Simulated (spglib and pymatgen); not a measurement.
SrGaH5 structure problem

Space group Pnma (No. 62); a = 8.706 Å, b = 4.723 Å, c = 8.868 Å, α = 90.00°, β = 90.00°, γ = 90.00°

```csv
atom,site,symmetry,x,y,z
Sr,4c,.m.,0.0062,0.2500,0.1817
Ga,4c,.m.,0.1665,0.2500,0.5846
H,8d,1,0.2738,0.0249,0.1708
H,4c,.m.,0.0164,0.7500,0.4020
H,4c,.m.,0.0185,0.2500,0.9127
H,4c,.m.,0.2173,0.2500,0.4111
```

Primitive lattice vectors (Å):
```
8.7062  0.0000  0.0000
0.0000  4.7235  0.0000
0.0000  0.0000  8.8681
```

**Question.** Give the reciprocal lattice vectors (with 2π) and the volume of the Brillouin zone.

**Answer.** rows in 1/Å:
```
0.7217  0.0000  0.0000
0.0000  1.3302  0.0000
0.0000  0.0000  0.7085
```

Zone volume 0.6802 Å⁻³.

**Question.** How many irreducible k-points remain of a Γ-centred 4×7×4 mesh, with time reversal?

**Answer.** 36 of 112.

The structure is the DFT-relaxed one (GGA, GGA+U or r2SCAN) of Materials Project entry mp-1192424. By spglib and pymatgen, symprec 0.01 Å.
